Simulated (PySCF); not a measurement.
Gas-phase reaction: 2 InBr₃ + 6 Cl → 2 InCl₃ + 3 Br₂

Energies from PySCF, thermal terms from the rigid-rotor harmonic-oscillator model, ideal gas at 1 bar. † marks an energy on the PBE0/def2-TZVP geometry and frequencies. MP2 and CCSD(T) freeze the core. Open shells (unrestricted): Cl (multiplicity 2, electronic degeneracy 6); the rest are closed-shell singlets. Spin-orbit splitting is ignored; it lowers the true energy and changes the entropy of Cl. In: scalar-relativistic def2 core potential, no spin-orbit coupling. Br: all electrons, no relativistic terms. MP2 isn't extrapolated to the basis-set limit; its ΔH°(298 K) is -687.0 kJ in def2-SVP and -842.8 kJ in def2-TZVPP. CCSD(T) isn't extrapolated to the basis-set limit; its ΔH°(298 K) is -664.1 kJ in def2-SVP and -784.7 kJ in def2-TZVPP. The harmonic model lacks anharmonicity and excited electronic states, which grow with temperature; levels with a mode under 35 cm⁻¹ are left out. Soft modes under 120 cm⁻¹ make the harmonic entropy rough for InBr₃, InCl₃.

ΔH° and ΔS° at 298 K: CCSD(T)/def2-SVP† -664 kJ, -342 J/K; CCSD(T)/def2-TZVPP† -785 kJ, -342 J/K; HF/def2-TZVP† -365 kJ, -342 J/K; MP2/def2-SVP† -687 kJ, -342 J/K; MP2/def2-TZVPP† -843 kJ, -342 J/K; PBE0/def2-QZVP† -871 kJ, -342 J/K.

Question: With the heat capacities included, give log10 K (1 bar) at 800, 1400, 1600, 2000, 2500 K from CCSD(T)/def2-SVP†, CCSD(T)/def2-TZVPP†, HF/def2-TZVP†, MP2/def2-SVP†, MP2/def2-TZVPP†, PBE0/def2-QZVP†.

Answer: 
| T (K) | CCSD(T)/def2-SVP† | CCSD(T)/def2-TZVPP† | HF/def2-TZVP† | MP2/def2-SVP† | MP2/def2-TZVPP† | PBE0/def2-QZVP† |
|---|---|---|---|---|---|---|
| 800 | 25.1 | 33.0 | 5.6 | 26.6 | 36.8 | 38.6 |
| 1400 | 6.2 | 10.7 | -5.0 | 7.1 | 12.9 | 13.9 |
| 1600 | 3.0 | 7.0 | -6.7 | 3.8 | 8.9 | 9.8 |
| 2000 | -1.4 | 1.7 | -9.3 | -0.9 | 3.2 | 4.0 |
| 2500 | -5.1 | -2.5 | -11.3 | -4.6 | -1.3 | -0.7 |
